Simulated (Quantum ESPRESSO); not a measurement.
Input and output of a self-consistent single point for PtAl2 (I4mm, 3 atoms in the cell) (Quantum ESPRESSO).

Level of theory: PBE, PSlibrary PAW (PBE) pseudopotentials (plane waves; Quantum ESPRESSO 7.5).

```yaml
crystal:
  lattice:
    - [2.09577, -2.09577, 2.96387]
    - [2.09577, 2.09577, 2.96387]
    - [-2.09577, -2.09577, 2.96387]
  atoms:
    - { symbol: Al, position: [0.50000, 0.75000, 0.25000] }
    - { symbol: Al, position: [0.50000, 0.25000, 0.75000] }
    - { symbol: Pt, position: [0.01687, 0.99157, 0.99157] }
```

Reference input (self-consistent single point, DFT, PBE, plane waves, PSlibrary PAW (PBE) pseudopotentials): ecutwfc = 45 Ry; ecutrho = 450 Ry; occupations = smearing; smearing = gaussian; degauss = 0.0073499 Ry; potentials = {Al: Al.pbe-n-kjpaw_psl.1.0.0.UPF, Pt: Pt.pbe-n-kjpaw_psl.1.0.0.UPF}; K_POINTS = automatic 5 5 5 0 0 0; conv_thr = 1e-10 Ry. This run's input differs from it in these lines:

```diff
@@ -16,5 +16,3 @@
    ecutrho = 450,
-   occupations = 'smearing',
-   smearing = 'gaussian',
-   degauss = 0.0073499,
+   occupations = 'tetrahedra_opt',
 /
@@ -31,3 +29,3 @@
 K_POINTS automatic
-5 5 5  0 0 0
+15 15 15  0 0 0
```

The program printed (abridged):

```
     Self-consistent Calculation

     iteration #  1     ecut=    45.00 Ry     beta= 0.70

     Threshold (ethr) on eigenvalues was too large:
     Diagonalizing with lowered threshold

     total energy              =    -826.44575031 Ry
     estimated scf accuracy    <       0.12862997 Ry

     iteration #  2     ecut=    45.00 Ry     beta= 0.70

     total energy              =    -826.46631033 Ry
     estimated scf accuracy    <       0.17970467 Ry

     iteration #  3     ecut=    45.00 Ry     beta= 0.70

     total energy              =    -826.49822329 Ry
     estimated scf accuracy    <       0.00176990 Ry

   [... 7 blocks of this kind left out ...]

     iteration # 11     ecut=    45.00 Ry     beta= 0.70

     total energy              =    -826.49994954 Ry
     estimated scf accuracy    <          1.8E-10 Ry

     iteration # 12     ecut=    45.00 Ry     beta= 0.70
     End of self-consistent calculation

     Number of k-points >= 100: set verbosity='high' to print the bands.

     the Fermi energy is     9.6041 ev

!    total energy              =    -826.49994954 Ry
     estimated scf accuracy    <          4.0E-11 Ry

     convergence has been achieved in  12 iterations

     Forces acting on atoms (cartesian axes, Ry/au):

     atom    1 type  1   force =     0.00587262   -0.00587262    0.00000000
     atom    2 type  1   force =     0.00587262   -0.00587262    0.00000000
     atom    3 type  2   force =    -0.01174525    0.01174525    0.00000000

     Total force =     0.020343     Total SCF correction =     0.000001

          total   stress  (Ry/bohr**3)                   (kbar)     P=       12.77
   0.00008609   0.00000436  -0.00000000           12.66        0.64       -0.00
   0.00000436   0.00008609   0.00000000            0.64       12.66        0.00
   0.00000000   0.00000000   0.00008834            0.00        0.00       12.99

   JOB DONE.
```

The run converged in 12 iterations. Against the reference run the free energy falls by 19.2 meV/atom, the pressure goes from 1.57 to 1.28 GPa and the largest force goes from 0.406 to 0.427 eV/Å. The full log also holds: “c_bands:  2 eigenvalues not converged”.

The starting cell has typed, rounded lattice constants, without a prior relaxation at this level. Its lattice was rescaled by up to half a per cent. One atom was moved a little off its site on purpose. Spin-orbit coupling is off. Spin polarisation is off.

Cost on one core of a shared machine: roughly 5 min.
